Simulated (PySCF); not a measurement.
Series: H2E=E'H2. All species are isolated molecules in the gas phase. One relaxed conformer stands for each flexible species; it need not be the lowest. Strings in code marks are SMILES.

Level of theory: TPSSh-D3(BJ)/def2-TZVP // CAM-B3LYP-D3(BJ)/def2-TZVP (PySCF). Delta-SCF ions had no search for a lower state. Excitations are Tamm–Dancoff values on a coarser integration grid. The basis has no diffuse functions, so Rydberg states are missing or too high.

| species | S1–T1 gap (TDA) (eV) | vertical ionisation energy (Delta-SCF) (eV) | S1 oscillator strength |
|---|---|---|---|
| `[SiH2]=[SiH2]` | 2.54 | 8.00 | 0.000 |
| `BN` | 1.44 | 11.23 | 0.000 |
| `[AlH2][NH2]` | 1.25 | 9.93 | 0.102 |
| `C=[NH2+]` | 2.42 | 21.15 | 0.000 |
